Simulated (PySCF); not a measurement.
Gas-phase reaction: InCl2 + H2 ⇌ InH2Cl + Cl

Method: PySCF energies (xtb for GFN2) plus ideal-gas RRHO corrections (1 bar). † marks an energy on the PBE0/def2-TZVP geometry and frequencies; other levels use their own. CCSD(T) freezes the core. Open shells (unrestricted): InCl2 (multiplicity 2), Cl (multiplicity 2, electronic degeneracy 6); the rest are closed-shell singlets. GFN2 has no spin-polarisation term. Spin-orbit splitting is ignored; it lowers the true energy and changes the entropy of Cl. B3LYP is the form with VWN-RPA correlation. In: scalar-relativistic def2 core potential, no spin-orbit coupling. InCl2, InH2Cl: computed as isolated molecules; such fragments, hydroxides, amides, oligomers or adducts are transient or little studied in the gas. CCSD(T) isn't extrapolated to the basis-set limit; its ΔH°(298 K) is 219.3 kJ in def2-SVP and 232.8 kJ in def2-TZVPP. The harmonic model lacks anharmonicity and excited electronic states, which grow with temperature; levels with a mode under 35 cm⁻¹ are left out. Soft modes under 120 cm⁻¹ make the harmonic entropy rough for InCl2.

```csv
level,"ΔE electronic, kJ","ΔH°(298 K), kJ","ΔS°(298 K), J/K","ΔG°(1000 K), kJ"
B3LYP/def2-TZVP†,251,250,0,251
BLYP/def2-TZVP†,262,261,0,263
CCSD(T)/def2-SVP†,220,219,0,220
CCSD(T)/def2-TZVPP†,234,233,0,234
GFN2-xTB,286,285,-6,291
PBE0/def2-SVP†,245,244,0,245
r2SCAN/def2-TZVP†,263,262,0,263
ωB97M-V/def2-TZVP†,244,243,0,244
```
ΔH° is lowest at CCSD(T)/def2-SVP† and highest at GFN2-xTB. No reference value is set beside these.
